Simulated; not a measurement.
**Converging the k-point mesh at a smearing width of 0.05 eV: HfC (I4mm, 2 atoms in the cell)**

```
HfC
1.0
    0.00000     2.33160     2.33160
    2.33160     0.00000     2.33160
    2.33160     2.33160     0.00000
Hf C
1 1
Direct
  0.01072   0.01072   0.98928
  0.50000   0.50000   0.50000
```

Method: LDA (PW92), PAW files made with PBE (plane waves).

Base settings: basis.ecutwfc = 420 eV; kpoints.mp_grid.grid = 12 12 12; hamiltonian.xc = lda; hamiltonian.pseudopotentials = {kind: paw} (the program's default PAW files); scf.occupations.method = fermi_dirac; scf.occupations.width = 0.1 eV.

In this ladder: scf.occupations.width = 0.05 eV.

The second cell is the first with its lattice scaled by 0.98.

The count of work is k-points × plane waves × bands × iterations; it is no time. 

The starting cell has typed, rounded lattice constants, without a prior relaxation at this level. Its lattice was rescaled by up to half a per cent. One atom was moved a little off its site on purpose. In the base run, with a pressure of about -13 GPa the cell is away from its equilibrium volume at this level. The program's pressure includes its estimate of the finite-basis (Pulay) stress.

Steps (kpoints.mp_grid.grid): 4 4 4; 5 5 5; 6 6 6; 8 8 8; 9 9 9; 11 11 11; 13 13 13; 16 16 16; 20 20 20; 24 24 24; 29 29 29.

Q: What is the coarsest kpoints.mp_grid.grid that holds the pressure within 0.2 GPa of the last step, with all finer ones?

A: 6 6 6, at 0.017 of the last step's count of work; the step before is off by 0.36 GPa.

Q: What is the coarsest kpoints.mp_grid.grid that holds the energy of the compressed cell less the first within 1 meV/atom of the last step, with all finer ones?

A: 6 6 6, at 0.017 of the last step's count of work; the step before is off by 1.3 meV/atom.

Q: What is the coarsest kpoints.mp_grid.grid that holds the forces within 0.01 eV/Å of the last step, with all finer ones?

A: 9 9 9, at 0.042 of the last step's count of work; the step before is off by 0.017 eV/Å.

```tsv
kpoints.mp_grid.grid	free energy less the last step's (meV/atom)	energy of the compressed cell less the first (meV/atom)	pressure (GPa)	largest difference of a force vector from the last step's (eV/Å)	count of work / last
4 4 4	31.47	-36.24	-14.33	0.032	0.0072
5 5 5	20.40	-29.98	-13.09	0.185	0.010
6 6 6	6.05	-31.16	-13.43	0.044	0.017
8 8 8	2.55	-31.43	-13.47	0.017	0.033
9 9 9	2.10	-31.27	-13.43	0.008	0.042
11 11 11	0.56	-30.93	-13.38	0.006	0.070
13 13 13	0.01	-31.27	-13.46	0.005	0.11
16 16 16	0.31	-31.24	-13.44	0.006	0.19
20 20 20	-0.08	-31.23	-13.45	0.002	0.36
24 24 24	0.04	-31.29	-13.45	0.005	0.59
29 29 29	0.00	-31.27	-13.45	0.000	1.0
```

The energy difference between the two cells stays within 1 meV/atom of the last step's from 6 6 6 on, the total only from 11 11 11 on: much of the error is common to both cells and cancels.

Keys are those of the program.
